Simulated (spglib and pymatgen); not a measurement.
# YMg(CoNi)2: a form to analyse

This cell was written in a non-standard basis with a shifted origin.

```
CELL_PARAMETERS angstrom
      0.00000     4.94407    -7.00233
     -4.86954     0.00000     7.00233
     -2.43477     2.47204     3.50116
ATOMIC_POSITIONS crystal
  Co 0.87406 0.45794 0.78792
  Co 0.37380 0.45742 0.78844
  Mg 0.49643 0.33018 0.54318
  Ni 0.87212 0.45347 0.29660
  Ni 0.87212 0.95827 0.28700
  Y  0.24900 0.58275 0.03804
```

Problem. Find the space group, the conventional cell and the occupied Wyckoff positions.

Solution. Orthorhombic, point group mm2, Pearson symbol oI12; the primitive cell holds 6 atoms. Sites, in one of the equivalent choices of origin:

Space group Imm2 (No. 44); a = 4.870 Å, b = 4.944 Å, c = 7.002 Å, α = β = γ = 90.00°

```csv
atom,site,symmetry,x,y,z
Y,2a,mm2,0.0000,0.0000,0.9989
Mg,2b,mm2,0.5000,0.0000,0.2515
Co,4c,.m.,0.2499,0.5000,0.1240
Ni,4d,m..,0.0000,0.2476,0.3758
```

Structure: Materials Project mp-1215977, relaxed with DFT. By spglib and pymatgen, symprec 0.01 Å.
